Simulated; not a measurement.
DFT, PBE, plane waves, the program's default PAW files: CsMnFeF6 (from the phase in space group 74, mp-1228982) (F12Mn2Fe2Cs2), 18 atoms, spin-polarised from a ferromagnetic start (5 μB on Mn, 4 μB on Fe). Basis and mesh were picked for this test and aren't claimed converged.

```yaml
cell: 7.63, 7.63, 7.63 Å; 120.2, 120, 89.8°
task: single point
k mesh: 4×4×4
hamiltonian.xc: pbe
kind_of_files: paw
scf.occupations.method: fermi_dirac
scf.occupations.width: 0.05 eV
output.forces: true
magnetization.spin_polarized: true
binding of workers (--pin): off
k-point pools (--kpoint-pools): 1
memory maximum (--max-ram): 8GiB
accuracy: medium (default)
basis.precision: auto (default)
basis.xc_grid: 2 (default)
scf.eigensolver.kind: auto (default)
scf.convergence.dr2_threshold: 1e-07 (default)
scf.lower_state_search: light (default)
k-points after symmetry (for each spin): 18
bands_at_the_start: 110
electrons: 164
plane waves at Γ: 6159
cutoff (eV): 420
FFT grid: 54×54×54
symmetry_operations: 8
```

Settings of this run: scf.mixing.algorithm = broyden, scf.mixing.preconditioner = auto, scf.mixing.beta = 0.1; 4 threads.

```
iteration  dr2 (eV)     Hψ
---------  --------  -----
1            2.23e2  15372
2            1.04e2   7947
3            1.19e1   8328
4            1.01e1   4829
5            8.34e0   4733
6            4.02e0   7427
7            2.85e0   4847
8            1.11e0   7693
9           9.51e-1   4852
10          3.93e-1   7618
11          2.19e-1   6801
12          1.87e-1   4357
13          1.76e-1   4217
14          1.54e-1   4219
…                 …      …
33          1.92e-5   3960
34          1.76e-5   4107
35          2.83e-1   3960
36           3.28e0  11265
37           1.59e0   7971
38          6.59e-2   7892
39          9.96e-2   7711
40          4.43e-2   5145
…                 …      …
57          5.12e-7   3960
58          3.71e-7   4140
59          3.55e-7   4703
60          2.08e-7   6287
61          1.90e-7   8064
62          9.06e-8  25147
63          3.31e-9  11008
64          3.31e-9  11020
```

It converged after 64 SCF iterations (all cycles of the run, searches included).

Task: Which change of one setting makes this cycle converge in far fewer steps?

Result: One answer among several that fit: scf.mixing.beta = 0.7 (33 SCF iterations (all cycles of the run, searches included)), all else kept. The other changes of this size gave: scf.mixing.beta = not set (42); scf.mixing.beta = 0.3 (42). With more settings changed, the fewest of all runs of this system: scf.mixing.algorithm = auto (default), scf.mixing.preconditioner = ldos, scf.mixing.beta = not set (22). The first change moves the result by: energy under 0.001 meV/atom, forces (largest component) 0.014 meV/Å, magnetization under 0.001 μB/atom, absolute magnetization under 0.001 μB/atom. Counts are of single runs.

Keys are those of the program.
